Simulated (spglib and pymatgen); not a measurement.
## HfRu structure problem

Space group Pm-3m (No. 221); a = b = c = 3.2251 Å, α = β = γ = 90.00°

```tsv
atom	site	symmetry	x	y	z
Hf	1a	m-3m	0.0000	0.0000	0.0000
Ru	1b	m-3m	0.5000	0.5000	0.5000
```

Problem. Which reflections appear in the electron diffraction pattern down [011]?

Solution. one of each Friedel pair, out to 0.93 1/Å (kinematic intensities, thin crystal, no double diffraction; above 0.5 % of the strongest):

| hkl | g (1/Å) | d (Å) | I (%) |
|---|---|---|---|
| 100 | 0.310 | 3.225 | 2.3 |
| 0 1 -1 | 0.438 | 2.281 | 100 |
| 1 1 -1 | 0.537 | 1.862 | 0.9 |
| 1 -1 1 | 0.537 | 1.862 | 0.9 |
| 200 | 0.620 | 1.613 | 55 |
| 2 1 -1 | 0.760 | 1.317 | 36 |
| 2 -1 1 | 0.760 | 1.317 | 36 |
| 0 2 -2 | 0.877 | 1.140 | 26 |
| 300 | 0.930 | 1.075 | 0.6 |
| 1 2 -2 | 0.930 | 1.075 | 0.6 |
| 1 -2 2 | 0.930 | 1.075 | 0.6 |

The structure is the DFT-relaxed one (GGA, GGA+U or r2SCAN) of Materials Project entry mp-2802. (spglib and pymatgen; tolerance 0.01 Å.)
